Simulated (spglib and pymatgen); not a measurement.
```yaml
crystal:
  lattice:
    - [3.68047, 0.00000, 0.00000]
    - [0.00000, 3.68047, 0.00000]
    - [0.00000, 0.00000, 7.24772]
  atoms:
    - { symbol: Hf, position: [0.00000, 0.50000, 0.36177] }
    - { symbol: Hf, position: [0.50000, 0.00000, 0.63823] }
    - { symbol: V, position: [0.00000, 0.00000, 0.00000] }
    - { symbol: V, position: [0.50000, 0.50000, 0.00000] }
    - { symbol: Ge, position: [0.00000, 0.50000, 0.75054] }
    - { symbol: Ge, position: [0.50000, 0.00000, 0.24946] }
```

Q: Convert this structure to an XYZ file.

A: 
```xyz
6
Lattice="3.6805 0.0000 0.0000 0.0000 3.6805 0.0000 0.0000 0.0000 7.2477" Properties=species:S:1:pos:R:3 pbc="T T T"
Hf     0.0000     1.8402     2.6220
Hf     1.8402     0.0000     4.6257
V      0.0000     0.0000     0.0000
V      1.8402     1.8402     0.0000
Ge     0.0000     1.8402     5.4397
Ge     1.8402     0.0000     1.8080
```

Coordinates from mp-1018726 of the Materials Project (computed, not measured). By spglib and pymatgen, symprec 0.01 Å.
